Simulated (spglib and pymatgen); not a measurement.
BeH8SO8: one structure

A powder of BeH8SO8 is tetragonal.

Simulated powder pattern, Fe Kα, λ = 1.93735 Å (kinematic, ideal powder, no thermal factors, no anomalous dispersion; the 18 strongest lines at most, above 1 %, up to 2θ = 90°):

| 2θ (°) | I/Imax (%) |
|---|---|
| 19.24 | 20 |
| 21.82 | 4.4 |
| 27.33 | 31 |
| 29.24 | 100 |
| 32.59 | 18 |
| 35.24 | 19 |
| 43.88 | 7.5 |
| 45.17 | 3.4 |
| 45.63 | 32 |
| 51.74 | 13 |
| 56.40 | 4.3 |
| 60.65 | 3.4 |
| 61.58 | 14 |
| 64.26 | 3.7 |
| 64.79 | 3.2 |
| 74.52 | 6.1 |
| 83.87 | 4.1 |
| 85.63 | 8.7 |

Task: Assign Miller indices and find the cell.

Result: Centring I, a = 8.199 Å, b = 8.199 Å, c = 10.237 Å, α = 90.00°, β = 90.00°, γ = 90.00°. Lines: 19.24° (110), 21.82° (002), 27.33° (200), 29.24° (112), 32.59° (211), 35.24° (202), 43.88° (310), 45.17° (222), 45.63° (213), 51.74° (321), 56.40° (400), 60.65° (224), 61.58° (323), 64.26° (314), 64.79° (332), 74.52° (404), 83.87° (440), 85.63° (316). The structure behind the pattern has space group I-4c2 (No. 120); the lines alone need not fix it.

The structure is the DFT-relaxed one (GGA, GGA+U or r2SCAN) of Materials Project entry mp-1183513. (spglib and pymatgen; tolerance 0.01 Å.)
